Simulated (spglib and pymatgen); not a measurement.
Simulated powder pattern, Co Kα, λ = 1.79026 Å (kinematic, ideal powder, no thermal factors, no anomalous dispersion; the 14 strongest lines at most, above 1 %, up to 2θ = 90°):

| 2θ (°) | I/Imax (%) |
|---|---|
| 8.85 | 39 |
| 26.56 | 5.5 |
| 28.04 | 7.5 |
| 37.48 | 27 |
| 38.05 | 100 |
| 38.33 | 29 |
| 45.24 | 22 |
| 54.70 | 29 |
| 55.13 | 8.6 |
| 68.01 | 17 |
| 68.57 | 6.5 |
| 69.13 | 26 |
| 73.07 | 5.9 |
| 81.39 | 8.7 |

To which candidate does the pattern belong?
A. Sr2PrGaCu2O7, Ima2 (No. 46), a = 23.1460 Å, b = 5.5413 Å, c = 5.4279 Å, α = β = γ = 90.00°
B. Sr2SmGaCu2O7, Ima2 (No. 46), a = 23.2137 Å, b = 5.5718 Å, c = 5.4526 Å, α = β = γ = 90.00°
C. Sr2LaGaCu2O7, Ima2 (No. 46), a = 23.3207 Å, b = 5.6279 Å, c = 5.4939 Å, α = β = γ = 90.00°

B, Sr2SmGaCu2O7, Ima2 (No. 46), a = 23.2137 Å, b = 5.5718 Å, c = 5.4526 Å, α = β = γ = 90.00°

Other candidates: Sr2PrGaCu2O7, DFT-relaxed, Materials Project mp-541331; Sr2LaGaCu2O7, DFT-relaxed, Materials Project mp-541332.

Coordinates from mp-541330 of the Materials Project (computed, not measured). Analysis: spglib and pymatgen, 0.01 Å.
